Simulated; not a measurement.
DFT, PBE, plane waves, the program's default PAW files: LiHS (from the phase in space group 26, mp-644419) (H4Li4S4), 12 atoms. Basis and mesh were picked for this test and aren't claimed converged.

```
Item                                                      Value
------------------------------  -------------------------------
cell                            6.10, 3.92, 7.83 Å; 90, 90, 90°
task                                               single point
k mesh                                                    4×6×4
hamiltonian.xc                                              pbe
kind of files                                               paw
scf.occupations.method                              fermi_dirac
scf.occupations.width                                   0.05 eV
output.forces                                              true
binding of workers (--pin)                                  off
k-point pools (--kpoint-pools)                                1
memory maximum (--max-ram)                                 8GiB
accuracy                                       medium (default)
basis.precision                                  auto (default)
basis.xc_grid                                       2 (default)
scf.mixing.algorithm                             auto (default)
scf.mixing.preconditioner                        auto (default)
scf.convergence.dr2_threshold             1.87495e-07 (default)
scf.lower_state_search                          light (default)
k-points after symmetry                                      36
bands at the start                                           32
electrons                                                    40
plane waves at Γ                                           3687
cutoff (eV)                                                 420
FFT grid                                               45×27×54
symmetry operations                                           4
```

One run each.

All on 4 threads. Base settings, kept where nothing else is said: scf.eigensolver.kind = auto (default), scf.eigensolver.mixed_precision = false (default), scf.eigensolver.cushion = auto (default), scf.eigensolver.full_accuracy = false (default), scf.algorithm = auto (default) (scf.eigensolver.max_subspace_factor, scf.eigensolver.real_solve not set). The settings tried:
- scf.algorithm = direct_min
- scf.eigensolver.kind = davidson
- scf.eigensolver.kind = davidson, scf.eigensolver.max_subspace_factor = 6
- the base settings
- scf.eigensolver.kind = davidson, scf.eigensolver.mixed_precision = true
- scf.eigensolver.mixed_precision = true
- scf.eigensolver.full_accuracy = true
- scf.eigensolver.real_solve = false
- scf.algorithm = density_mixing
- scf.eigensolver.kind = davidson, scf.eigensolver.cushion = true
- scf.eigensolver.kind = davidson, scf.eigensolver.max_subspace_factor = 2

Problem. Which settings need the fewest applications of H to a band, which the most, and do any fail to converge?

Solution. Fewest applications of H to a band, with those close behind: scf.eigensolver.real_solve = false (16377); the base settings (16464); scf.algorithm = density_mixing (16464). Most among those that reach the base run's result: scf.algorithm = direct_min (40110). All converged.

| setting | applications of H to a band | SCF iterations (all cycles of the run, searches included) | end |
|---|---|---|---|
| scf.eigensolver.real_solve = false | 16377 | 6 | converged |
| the base settings | 16464 | 6 | converged |
| scf.algorithm = density_mixing | 16464 | 6 | converged |
| scf.eigensolver.kind = davidson, scf.eigensolver.max_subspace_factor = 6 | 21739 | 6 | converged |
| scf.eigensolver.kind = davidson | 22829 | 6 | converged |
| scf.eigensolver.kind = davidson, scf.eigensolver.mixed_precision = true | 23485 | 6 | converged |
| scf.eigensolver.mixed_precision = true | 23485 | 6 | converged |
| scf.eigensolver.kind = davidson, scf.eigensolver.cushion = true | 25076 | 6 | converged |
| scf.eigensolver.kind = davidson, scf.eigensolver.max_subspace_factor = 2 | 25419 | 6 | converged |
| scf.eigensolver.full_accuracy = true | 33442 | 6 | converged |
| scf.algorithm = direct_min | 40110 | 5 | converged |

An iteration's cost differs between solvers, so these counts don't give the time.

Keys are those of the program.
